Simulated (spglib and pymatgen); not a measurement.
**DyVB4 in Pbam**

Space group Pbam (No. 55); a = 6.0000 Å, b = 11.6153 Å, c = 3.4366 Å, α = 90.00°, β = 90.00°, γ = 90.00°

```csv
atom,site,symmetry,x,y,z
Dy,4g,..m,0.1243,0.1515,0.0000
V,4g,..m,0.1271,0.4171,0.0000
B,4h,..m,0.2860,0.3146,0.5000
B,4h,..m,0.3638,0.4676,0.5000
B,4h,..m,0.3853,0.0474,0.5000
B,4h,..m,0.4770,0.1920,0.5000
```

### Question
List all atoms of the conventional cell.

### Answer
24 atoms, in fractional coordinates:

```csv
atom,x,y,z
Dy,0.1243,0.1515,0.0000
Dy,0.3757,0.6515,0.0000
Dy,0.6243,0.3485,0.0000
Dy,0.8757,0.8485,0.0000
V,0.1271,0.4171,0.0000
V,0.3729,0.9171,0.0000
V,0.6271,0.0829,0.0000
V,0.8729,0.5829,0.0000
B,0.2140,0.8146,0.5000
B,0.2860,0.3146,0.5000
B,0.7140,0.6854,0.5000
B,0.7860,0.1854,0.5000
B,0.1362,0.9676,0.5000
B,0.3638,0.4676,0.5000
B,0.6362,0.5324,0.5000
B,0.8638,0.0324,0.5000
B,0.1147,0.5474,0.5000
B,0.3853,0.0474,0.5000
B,0.6147,0.9526,0.5000
B,0.8853,0.4526,0.5000
B,0.0230,0.6920,0.5000
B,0.4770,0.1920,0.5000
B,0.5230,0.8080,0.5000
B,0.9770,0.3080,0.5000
```

Coordinates from mp-1191899 of the Materials Project (computed, not measured). Worked out with spglib and pymatgen to 0.01 Å.
